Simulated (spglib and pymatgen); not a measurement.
Simulated powder pattern, Cu Kα, λ = 1.54184 Å (kinematic, ideal powder, no thermal factors, no anomalous dispersion; the 14 strongest lines at most, above 1 %, up to 2θ = 90°):

```csv
2θ (°),I/Imax (%)
31.35,100
33.80,4.4
43.34,54
46.46,50
57.12,18
58.68,5.7
58.94,16
65.41,15
71.10,4.4
76.60,15
78.18,7.1
83.97,15
86.18,8.0
89.27,15
```

Problem. Pick the candidate that matches the pattern.
A. Te2Mo, P-6m2 (No. 187), a = b = 3.5602 Å, c = 17.5241 Å, α = β = 90.00°, γ = 120.00°
B. CoTe, P6₃/mmc (No. 194), a = b = 3.9092 Å, c = 5.3035 Å, α = β = 90.00°, γ = 120.00°
C. Co2Ge, P6₃/mmc (No. 194), a = b = 4.0053 Å, c = 5.0150 Å, α = β = 90.00°, γ = 120.00°
D. TePb, Pnma (No. 62), a = 13.9341 Å, b = 4.6567 Å, c = 4.5875 Å, α = β = γ = 90.00°

Solution. B, CoTe, P6₃/mmc (No. 194), a = b = 3.9092 Å, c = 5.3035 Å, α = β = 90.00°, γ = 120.00°

Other candidates: TePb, DFT-relaxed, Materials Project mp-1079574; Co2Ge, DFT-relaxed, Materials Project mp-1667; Te2Mo, DFT-relaxed, Materials Project mp-1023935.

Coordinates from mp-788 of the Materials Project (computed, not measured). By spglib and pymatgen, symprec 0.01 Å.
